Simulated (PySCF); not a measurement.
Bonds broken one at a time in the series C F-Cl. Isolated molecules, 0 K electronic values unless said otherwise. Strings in code marks are SMILES.

Calculation: PBE-D3(BJ)/def2-TZVP // PBE0-D3(BJ)/def2-TZVP in PySCF. 

| species | dipole moment (D) |
|---|---|
| whole molecule (`FC(F)(F)F`) | 0.00 |
| radical fragment (`F[C](F)F`) | 0.11 |
| whole molecule (`FC(F)(Cl)Cl`) | … |
| radical fragment (`Cl[C](Cl)Cl`) | 0.20 |

Problem. What belongs in the gaps?

Solution. 
- whole molecule (`FC(F)(Cl)Cl`), dipole moment (D): 0.31
